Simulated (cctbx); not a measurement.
# Resonant diffraction in TlIrO3

Space group P2_1/c (no. 14), a = 5.3800 Å, b = 5.3540 Å, c = 9.3646 Å, α = 90.00°, β = 124.58°, γ = 90.00°.

```csv
atom,mult.,x,y,z,Ueq (Å²)
Tl1,4,0.7537,0.4559,0.2476,0.0182
Ir1,2,0,1/2,0,0.0170
Ir2,2,1/2,1/2,1/2,0.0166
O1,4,0.8556,0.2840,0.5580,0.0397
O2,4,0.2567,0.1827,0.4444,0.0337
O3,4,0.6527,0.0457,0.2588,0.0354
```

The model was made for the exercise: a known structure type with other elements put in, its volume estimated, not relaxed; displacement parameters are assumed.

Calculated with cctbx: free-atom f′ and f″ from the Sasaki tables, no fine structure; amplitudes in electrons.

```
E (eV)  F 0 2 0  F 0 1 1  F 0 2 1  F 2 0 0
 10615    409.2     10.5    105.3     49.1
 10965    401.2     10.5    104.5     54.2
 11095    395.2     10.5    104.1     58.9
 11155    389.7     10.5    104.0     63.7
 11185    384.4     10.5    103.9     68.6
 11200    379.3     10.5    103.8     73.4
 11207    374.8     10.5    103.8     77.8
 11211    370.2     10.5    103.8     82.2
 11219    369.3     10.5    103.8     88.1
 11223    375.7     10.5    103.8     81.9
 11230    381.0     10.5    103.8     76.8
 11245    386.5     10.5    103.7     71.4
 11275    391.8     10.5    103.6     66.0
 11365    398.1     10.4    103.3     59.0
 11615    404.0     10.4    102.5     50.3
```

**Question.** Which edge is crossed, and why do the reflections move as they do?

The L3 edge of Ir. The edge is at 11215 eV. f′ of Ir falls from -12.1 e at 11095 eV to -18.5 e at 4 eV below it, and f″ steps from 3.86 to 10.19 e across it. Over that approach |F| changes by -6 % (0 2 0), +0 % (0 1 1), -0 % (0 2 1) and +40 % (2 0 0): a reflection falls where Ir scatters in phase with the total and rises where it scatters against it; it hardly moves where the Ir term is small or cancels by symmetry. Above the edge the larger f″ enters the imaginary part, where it can add to or cancel the other atoms' f″. The structure is centrosymmetric, so Friedel mates stay equal.

Cost of the run (cctbx, resonant scattering, TlIrO3): 0.19 s of wall time on 1 thread of Arm Neoverse V2, shared host.

[Logs are printed without paths, hosts, clocks, repeated set-up lines and the standing remarks that a program may print on its own settings, such as how far it seeks lower states.]
